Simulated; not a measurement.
Bond stretch in FBe (cation, charge +1), lowest triplet found (which spin is the ground state isn't settled by this scan).

ROHF/cc-pVDZ; ROMP2 = MP2 on ROHF/cc-pVDZ, frozen core run with an electronic-structure code; ROCCSD = CCSD on ROHF/cc-pVDZ, frozen core; ROCCSD(T) = CCSD(T) on ROHF/cc-pVDZ, frozen core; UHF/cc-pVDZ; UMP2 = unnamed code with MP2 on UHF/cc-pVDZ, frozen core; UCCSD = unnamed code with CCSD on UHF/cc-pVDZ, frozen core; UCCSD(T) = CCSD(T) on UHF/cc-pVDZ, frozen core run with an electronic-structure code; ROCCSDT = unnamed code with CCSDT on ROHF/cc-pVDZ, frozen core; UCCSDT = CCSDT on UHF/cc-pVDZ, frozen core; UCCSDT(Q) = CCSDT(Q) on UHF/cc-pVDZ, frozen core; UKS-PBE = unnamed code with unrestricted PBE/cc-pVDZ; UKS-CAM-B3LYP = unrestricted CAM-B3LYP/cc-pVDZ; FCI = unnamed code with full CI/cc-pVDZ, frozen core.

All curves are set to zero at 1.91 Å and compared with full CI in the same basis at 1.91, 2.07, 2.23, 2.46, 2.70, 3.02, 3.38, 3.82, 4.47, 5.22 Å.

Question: Which method stays most parallel to full CI over these points, and which least?

Answer: UCCSDT(Q) has the smallest spread and UKS-PBE the largest. In order (mEh): UCCSDT(Q) 0.01, ROCCSDT 0.01, UCCSDT 0.01, ROCCSD(T) 0.12, UCCSD(T) 0.12, UCCSD 0.98, ROCCSD 1.00, UMP2 1.85, ROMP2 1.97, UKS-CAM-B3LYP 7.11, UHF 9.32, ROHF 9.83, UKS-PBE 10.55.

Errors against full CI at some of the points (mEh):

| method | 2.46 Å | 3.02 Å | 3.82 Å | 4.47 Å | 5.22 Å |
|---|---|---|---|---|---|
| UCCSDT(Q) | 0.0 | 0.0 | 0.0 | 0.0 | 0.0 |
| ROCCSDT | 0.0 | 0.0 | 0.0 | 0.0 | 0.0 |
| UCCSDT | 0.0 | 0.0 | 0.0 | 0.0 | 0.0 |
| ROCCSD(T) | -0.1 | -0.1 | -0.1 | -0.1 | -0.1 |
| UCCSD(T) | -0.1 | -0.1 | -0.1 | -0.1 | -0.1 |
| UCCSD | -0.5 | -0.8 | -0.9 | -1.0 | -1.0 |
| ROCCSD | -0.5 | -0.8 | -1.0 | -1.0 | -1.0 |
| UMP2 | -0.9 | -1.5 | -1.8 | -1.8 | -1.9 |
| ROMP2 | -0.9 | -1.6 | -1.9 | -1.9 | -2.0 |
| UKS-CAM-B3LYP | 1.7 | 4.2 | 6.3 | 6.9 | 7.1 |
| UHF | -4.4 | -7.3 | -8.8 | -9.2 | -9.3 |
| ROHF | -4.6 | -7.7 | -9.2 | -9.7 | -9.8 |
| UKS-PBE | 1.7 | 5.8 | 9.1 | 10.1 | 10.6 |
